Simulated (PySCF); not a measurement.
Calculation: PBE-D3(BJ)/def2-TZVP // r2SCAN-D4/def2-TZVP in PySCF. All species are isolated molecules in the gas phase. One relaxed conformer stands for a flexible species; it need not be the lowest. Delta-SCF ions had no search for a lower state. 

Reference species (SMILES): `O(C)/C(=N/[H])N` (neutral, multiplicity 1).

The vertical ionisation energy (Delta-SCF) comes out as 9.12 eV and the HOMO–LUMO gap is 5.73 eV. The HOMO comes out as -5.71 eV.

After one change: the vertical ionisation energy (Delta-SCF) rises by 0.07 eV; the HOMO–LUMO gap falls by 0.47 eV; the HOMO drops by 0.16 eV.

Q: What was changed between the two runs? The new species is one of these.
A. `NC/N=C\O`
B. `[H]/N=C(\O)NC` (C–N–C–O torsion -171°, N–C–O–H torsion -2°)
C. `N/C=N/CO` (C–N–C–O torsion 116°, N–C–O–H torsion 46°)
D. `[H]/N=C/OCN`

A: A, `NC/N=C\O`
